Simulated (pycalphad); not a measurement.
Source of the numbers: pycalphad with the COST 507 light-alloy database (1999); pressure 1 atm. The database dates from 1999; later assessments differ in places, in temperatures and in the compounds included. Phase fractions are per mole of atoms. Diffusion is slow at the low end, where real alloys seldom reach equilibrium.

### Question
Give the equilibrium state of Ta-15.97Ti (wt.%) at 2450 K.

### Answer
```
T = 2450.00 K, P = 101325 Pa, N = 1 mol of atoms
G = -188167 J/mol, H = 74569 J/mol, S = 107.24 J/(mol K)  (SER reference)
chemical potentials (J/mol): Ta -191888, Ti -182987
phase             fraction      x(Ta)      x(Ti)
BCC_A2              0.8522     0.6065     0.3935
LIQUID              0.1478     0.4409     0.5591
```

### Question
Give the equilibrium state of Ta-15.97Ti (wt.%) at 500 K.

### Answer
BCC_A2, fraction 0.612, with 1.4 Ti wt.%; HCP_A3, fraction 0.388, with 98.0 Ti wt.%.

BCC_A2 is bcc; HCP_A3 is hcp.
